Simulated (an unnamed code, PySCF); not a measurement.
This unnamed-code input computes a BLYP/def2-TZVPD energy:

Input for the unnamed code:
```yaml
crystal:
  periodic: [false, false, false]
  atoms:
    - {symbol: Al, position_ang: [0.00000000, 0.00000000, 0.00000000]}
    - {symbol: H, position_ang: [0.00000000, 0.00000000, 1.54907605]}
    - {symbol: H, position_ang: [-0.00000000, -0.00000000, -1.54907605]}
basis:
  gaussian:
    orbitals: def2-TZVPD
hamiltonian:
  xc: {name: BLYP}
total_charge: 1
output: {forces: true}
```

Task: Write an input for the same energy in PySCF and say what it gives.

Result: 
```python
from pyscf import gto, scf, dft

mol = gto.M(
    atom='''
    Al    0.00000000    0.00000000    0.00000000
    H     0.00000000    0.00000000    1.54907605
    H    -0.00000000   -0.00000000   -1.54907605
    ''',
    basis='def2-tzvpd',
    charge=1,
    spin=0,
    verbose=4,
)

mf = dft.RKS(mol, xc='blyp').density_fit(auxbasis='def2-universal-jkfit')
mf.grids.level = 3
mf.conv_tol = 1e-9
mf.max_cycle = 100
mf.max_memory = 1500
mf.kernel()
if not mf.converged:
    mf = mf.newton()
    mf.kernel(mf.make_rdm1())
mf.analyze()
```
It gives -243.30789 Eh, and the unnamed code -243.30786 Eh, a difference of 0.03 mEh, from the treatment of integrals and grids.
